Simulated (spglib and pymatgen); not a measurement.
Space group C2 (No. 5); a = 7.688 Å, b = 10.681 Å, c = 5.492 Å, α = γ = 90.00°, β = 134.08°

```csv
atom,site,symmetry,x,y,z
Al,2a,2,0.0000,0.5049,0.0000
Al,2b,2,0.5000,0.2446,0.5000
Zn,2a,2,0.0000,0.0042,0.0000
Se,4c,1,0.2319,0.3684,0.4882
S,4c,1,0.2637,0.1298,0.0122
```

Task: Which reflections appear in the electron diffraction pattern down [210]?

Result: one of each Friedel pair, out to 0.95 1/Å (kinematic intensities, thin crystal, no double diffraction; above 0.5 % of the strongest):

| hkl | g (1/Å) | d (Å) | I (%) |
|---|---|---|---|
| 001 | 0.253 | 3.945 | 0.5 |
| 2 -4 -1 | 0.456 | 2.193 | 2.6 |
| 002 | 0.507 | 1.973 | 100 |
| 2 -4 0 | 0.521 | 1.920 | 91 |
| 2 -4 -2 | 0.522 | 1.914 | 93 |
| 2 -4 1 | 0.681 | 1.469 | 1.0 |
| 2 -4 -3 | 0.683 | 1.464 | 1.0 |
| 2 -4 2 | 0.885 | 1.130 | 24 |
| 2 -4 -4 | 0.888 | 1.126 | 26 |
| 4 -8 -2 | 0.912 | 1.097 | 22 |
| 4 -8 -1 | 0.946 | 1.057 | 1.6 |

The structure is the DFT-relaxed one (GGA, GGA+U or r2SCAN) of Materials Project entry mp-1228479. Worked out with spglib and pymatgen to 0.01 Å.
